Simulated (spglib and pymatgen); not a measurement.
```yaml
crystal:
  lattice:
    - [3.98162, 0.00000, 0.00000]
    - [0.00000, 3.98162, 0.00000]
    - [0.00000, 0.00000, 6.93751]
  atoms:
    - { symbol: Si, position: [0.00000, 0.00000, 0.50000] }
    - { symbol: Sn, position: [0.50000, 0.50000, 0.00000] }
    - { symbol: Pd, position: [0.00000, 0.00000, 0.00000] }
    - { symbol: Pd, position: [0.50000, 0.00000, 0.70479] }
    - { symbol: Pd, position: [0.50000, 0.00000, 0.29521] }
    - { symbol: Pd, position: [0.00000, 0.50000, 0.70479] }
    - { symbol: Pd, position: [0.00000, 0.50000, 0.29521] }
```

Give the reciprocal lattice vectors (with 2π) and the volume of the Brillouin zone.

rows in 1/Å:
```
1.5780  0.0000  0.0000
0.0000  1.5780  0.0000
0.0000  0.0000  0.9057
```

Zone volume 2.255 Å⁻³.

How many irreducible k-points remain of a Γ-centred 8×8×5 mesh, with time reversal?

45 of 320.

Structure: Materials Project mp-1077994, relaxed with DFT. By spglib and pymatgen, symprec 0.01 Å.
